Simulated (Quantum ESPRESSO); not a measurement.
Ba₃SrTe₄, space group Pm-3m (No. 221):

```xyz
8
Lattice="7.0041 0.0000 0.0000 0.0000 7.0041 0.0000 0.0000 0.0000 7.0041" Properties=species:S:1:pos:R:3 pbc="T T T"
Sr     0.0000     0.0000     0.0000
Te     3.5021     0.0000     0.0000
Ba     0.0000     3.5021     3.5021
Te     3.5021     3.5021     3.5021
Ba     3.5021     0.0000     3.5021
Te     0.0000     0.0000     3.5021
Ba     3.5021     3.5021     0.0000
Te     0.0000     3.5021     0.0000
```
The cell was made here from a computed Materials Project entry: one of 4 Ba replaced by Sr, cell and atoms relaxed (PBE without dispersion, pw.x of a modified build of Quantum ESPRESSO, symmetry kept). The parent is BaTe in Fm-3m; whether this form has been observed was not checked. The swapped cell is a model, not a known phase. Stability against distortions was not tested.

```tsv
site	Wyckoff letter	site symmetry
Sr	a	m-3m
Te1	d	4/mmm
Ba	c	4/mmm
Te2	b	m-3m
```

Cores are frozen. Te had no test against all-electron runs. Spin–orbit coupling is left out, a limit on Te.

Question: Where does symmetry force the field gradient to vanish or to be axial, and what does a PBE PAW density (pw.x of Quantum ESPRESSO, JTH datasets) with the all-electron reconstruction of Petrilli and co-workers give?

Answer: 
```json
[
 {"site": "Sr", "by symmetry": "vanishes (cubic site)", "Vzz (a.u.)": "0", "η_Q": "–"},
 {"site": "Te1", "by symmetry": "axial, η = 0 (an axis of order 3 or more)", "Vzz (a.u.)": "0.770", "η_Q": "0.00"},
 {"site": "Ba", "by symmetry": "axial, η = 0 (an axis of order 3 or more)", "Vzz (a.u.)": "under 0.02", "η_Q": "–"},
 {"site": "Te2", "by symmetry": "vanishes (cubic site)", "Vzz (a.u.)": "0", "η_Q": "–"}
]
```
